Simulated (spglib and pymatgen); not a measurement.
Space group Pna2₁ (No. 33); a = 7.8469 Å, b = 10.4651 Å, c = 7.4992 Å, α = 90.00°, β = 90.00°, γ = 90.00°

| atom | site | symmetry | x | y | z |
|---|---|---|---|---|---|
| Rb | 4a | 1 | 0.4815 | 0.1184 | 0.3630 |
| Mo | 4a | 1 | 0.0079 | 0.9713 | 0.0945 |
| I | 4a | 1 | 0.2214 | 0.2409 | 0.9309 |
| O | 4a | 1 | 0.2788 | 0.3898 | 0.0476 |
| O | 4a | 1 | 0.1371 | 0.1595 | 0.1336 |
| O | 4a | 1 | 0.1316 | 0.1513 | 0.5319 |
| O | 4a | 1 | 0.2015 | 0.8909 | 0.1302 |
| O | 4a | 1 | 0.0623 | 0.0194 | 0.8385 |
| O | 4a | 1 | 0.0719 | 0.6571 | 0.4223 |

**Question.** Generate every atomic position in the conventional cell.

**Answer.** 36 atoms, in fractional coordinates:

```json
[
 {"atom": "Rb", "x": "0.0185", "y": "0.6184", "z": "0.8630"},
 {"atom": "Rb", "x": "0.4815", "y": "0.1184", "z": "0.3630"},
 {"atom": "Rb", "x": "0.5185", "y": "0.8816", "z": "0.8630"},
 {"atom": "Rb", "x": "0.9815", "y": "0.3816", "z": "0.3630"},
 {"atom": "Mo", "x": "0.0079", "y": "0.9713", "z": "0.0945"},
 {"atom": "Mo", "x": "0.4921", "y": "0.4713", "z": "0.5945"},
 {"atom": "Mo", "x": "0.5079", "y": "0.5287", "z": "0.0945"},
 {"atom": "Mo", "x": "0.9921", "y": "0.0287", "z": "0.5945"},
 {"atom": "I", "x": "0.2214", "y": "0.2409", "z": "0.9309"},
 {"atom": "I", "x": "0.2786", "y": "0.7409", "z": "0.4309"},
 {"atom": "I", "x": "0.7214", "y": "0.2591", "z": "0.9309"},
 {"atom": "I", "x": "0.7786", "y": "0.7591", "z": "0.4309"},
 {"atom": "O", "x": "0.2212", "y": "0.8898", "z": "0.5476"},
 {"atom": "O", "x": "0.2788", "y": "0.3898", "z": "0.0476"},
 {"atom": "O", "x": "0.7212", "y": "0.6102", "z": "0.5476"},
 {"atom": "O", "x": "0.7788", "y": "0.1102", "z": "0.0476"},
 {"atom": "O", "x": "0.1371", "y": "0.1595", "z": "0.1336"},
 {"atom": "O", "x": "0.3629", "y": "0.6595", "z": "0.6336"},
 {"atom": "O", "x": "0.6371", "y": "0.3405", "z": "0.1336"},
 {"atom": "O", "x": "0.8629", "y": "0.8405", "z": "0.6336"},
 {"atom": "O", "x": "0.1316", "y": "0.1513", "z": "0.5319"},
 {"atom": "O", "x": "0.3684", "y": "0.6513", "z": "0.0319"},
 {"atom": "O", "x": "0.6316", "y": "0.3487", "z": "0.5319"},
 {"atom": "O", "x": "0.8684", "y": "0.8487", "z": "0.0319"},
 {"atom": "O", "x": "0.2015", "y": "0.8909", "z": "0.1302"},
 {"atom": "O", "x": "0.2985", "y": "0.3909", "z": "0.6302"},
 {"atom": "O", "x": "0.7015", "y": "0.6091", "z": "0.1302"},
 {"atom": "O", "x": "0.7985", "y": "0.1091", "z": "0.6302"},
 {"atom": "O", "x": "0.0623", "y": "0.0194", "z": "0.8385"},
 {"atom": "O", "x": "0.4377", "y": "0.5194", "z": "0.3385"},
 {"atom": "O", "x": "0.5623", "y": "0.4806", "z": "0.8385"},
 {"atom": "O", "x": "0.9377", "y": "0.9806", "z": "0.3385"},
 {"atom": "O", "x": "0.0719", "y": "0.6571", "z": "0.4223"},
 {"atom": "O", "x": "0.4281", "y": "0.1571", "z": "0.9223"},
 {"atom": "O", "x": "0.5719", "y": "0.8429", "z": "0.4223"},
 {"atom": "O", "x": "0.9281", "y": "0.3429", "z": "0.9223"}
]
```

The structure is the DFT-relaxed one (GGA, GGA+U or r2SCAN) of Materials Project entry mp-554787. Worked out with spglib and pymatgen to 0.01 Å.
